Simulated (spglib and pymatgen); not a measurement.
Space group Pnma (No. 62); a = 6.122 Å, b = 3.726 Å, c = 7.102 Å, α = β = γ = 90.00°

```json
[
 {"atom": "Eu", "site": "4c", "symmetry": ".m.", "x": "0.2417", "y": "0.2500", "z": "0.8858"},
 {"atom": "H", "site": "4c", "symmetry": ".m.", "x": "0.1439", "y": "0.7500", "z": "0.0691"},
 {"atom": "H", "site": "4c", "symmetry": ".m.", "x": "0.4692", "y": "0.2500", "z": "0.1815"}
]
```

Task: Decompose the zone-centre vibrations into irreducible representations and say which are IR or Raman active.

Result: Point group mmm, 12 atoms in the primitive cell, 36 modes. Γ = 6Ag + 3B1g + 6B2g + 3B3g + 3Au + 6B1u + 3B2u + 6B3u. Acoustic: B1u + B2u + B3u. IR active: 5B1u + 2B2u + 5B3u. Raman active: 6Ag + 3B1g + 6B2g + 3B3g. Silent: 3Au. (Labels as in phonopy's character tables, standard setting.)

Structure: Materials Project mp-1102496, relaxed with DFT. By spglib and pymatgen, symprec 0.01 Å.
